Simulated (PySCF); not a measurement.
Gas-phase reaction: 4 AsH2 + 2 N2 ⇌ As4 + 4 NH2

Energies from PySCF, thermal terms from the rigid-rotor harmonic-oscillator model, ideal gas at 1 bar. † marks an energy on the PBE0/def2-TZVP geometry and frequencies. MP2 freezes the core. Open shells (unrestricted): AsH2 (multiplicity 2), NH2 (multiplicity 2); the rest are closed-shell singlets. As: all electrons, no relativistic terms. AsH2: computed as isolated molecules; such fragments, hydroxides, amides, oligomers or adducts are transient or little studied in the gas. MP2 isn't extrapolated to the basis-set limit.

LDA/def2-TZVP† gives ΔH°(298 K) = 199 kJ.

Problem. What do BLYP/def2-TZVP†, MP2/def2-TZVPP†, MP2/def2-SVP† give?

Solution. BLYP/def2-TZVP†: 306 kJ; MP2/def2-TZVPP†: 236 kJ; MP2/def2-SVP†: 387 kJ. For scale, ΔH°(298 K) is 199 kJ at this level, 306 kJ at ωB97M-V/def2-TZVP†, and runs from 180 to 412 kJ over the 20 levels computed.
